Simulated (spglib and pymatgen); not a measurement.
This cell was written in a non-standard basis with a shifted origin.

```
CELL_PARAMETERS angstrom
      3.10568     0.48641    -0.63085
      0.03384    -7.29932    -5.46145
      1.12743     8.71174    -4.02775
ATOMIC_POSITIONS crystal
  B  0.92388 0.22661 0.85186
  B  0.75721 0.55995 0.51853
  H  0.76158 0.72697 0.01416
  H  0.42424 0.88855 0.35151
  H  0.09527 0.72224 0.18047
  H  0.91951 0.05959 0.35624
  H  0.25685 0.89801 0.01889
  H  0.58581 0.06432 0.18993
  Mg 0.43390 0.51725 0.84185
  Mg 0.24719 0.26931 0.52855
  Mg 0.96658 0.86060 0.80917
  Mg 0.12322 0.23663 0.15252
  Mg 0.55786 0.54993 0.21788
  Mg 0.71451 0.92596 0.56123
  O  0.29657 0.97931 0.97917
  O  0.38452 0.80725 0.39123
  O  0.64660 0.73560 0.62914
  O  0.17658 0.60122 0.09917
  O  0.74823 0.29166 0.02752
  O  0.50451 0.18534 0.27123
  O  0.69217 0.44934 0.58358
  O  0.98892 0.33722 0.78682
  O  0.79848 0.09931 0.47726
  O  0.88260 0.68725 0.89314
  O  0.03448 0.05096 0.74126
  O  0.93286 0.49490 0.34288
```

Problem. Find the space group, the conventional cell and the occupied Wyckoff positions.

Solution. Hexagonal, point group 6/m, Pearson symbol hP26; the primitive cell holds 26 atoms. Sites, in one of the equivalent choices of origin:

Space group P6₃/m (No. 176); a = 9.1164 Å, b = 9.1164 Å, c = 3.2062 Å, α = 90.00°, β = 90.00°, γ = 120.00°

| atom | site | symmetry | x | y | z |
|---|---|---|---|---|---|
| Mg | 6h | m.. | 0.6566 | 0.0327 | 0.2500 |
| B | 2c | -6.. | 0.3333 | 0.6667 | 0.2500 |
| H | 6h | m.. | 0.1710 | 0.0047 | 0.2500 |
| O | 6h | m.. | 0.1577 | 0.5561 | 0.2500 |
| O | 6h | m.. | 0.2921 | 0.0860 | 0.2500 |

Structure: Materials Project mp-554719, relaxed with DFT. By spglib and pymatgen, symprec 0.01 Å.
